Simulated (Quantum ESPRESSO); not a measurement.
```
Cs2LuRbCl6
1.0
    0.00000     5.73333     5.73333
    5.73333     0.00000     5.73333
    5.73333     5.73333     0.00000
Cs Rb Lu Cl
2 1 1 6
Direct
  0.75000   0.75000   0.75000
  0.25000   0.25000   0.25000
  0.50000   0.50000   0.50000
  0.00000   0.00000   0.00000
  0.77459   0.22541   0.22541
  0.22541   0.77459   0.77459
  0.22541   0.77459   0.22541
  0.77459   0.22541   0.77459
  0.22541   0.22541   0.77459
  0.77459   0.77459   0.22541
```
The geometry is a computed Materials Project entry, not a measured one. It is Cs2RbLuCl6 in Fm-3m; whether this form has been observed was not checked. Stability against distortions was not tested. Forces on the atoms reach 0.25 eV/Å at this level. The run has no spin polarisation.

A lattice sum over point charges, one formal value an element (Cs +1, Rb +1, Lu +3, Cl -1), with no Sternheimer factor, costs far less than a self-consistent run. Taken along the main axis of each site's self-consistent tensor, it gives:

```
site                          V along that axis, point charges (a.u.)
----------------------------  ---------------------------------------
Cl (atoms 5, 6, 7, 8, 9, 10)                                    0.044
```

Question: How do the values of a PBE PAW density (pw.x of a modified build of Quantum ESPRESSO, JTH datasets) with the all-electron reconstruction of Petrilli and co-workers compare?

Answer: 
```
site  Vzz, PAW (a.u.)  PAW over point charges
----  ---------------  ----------------------
Cl              0.389                     8.9
```
  Cores are frozen. Against all-electron runs on small test molecules, this scheme's |Vzz| missed by −3 to −9 % on Cl.
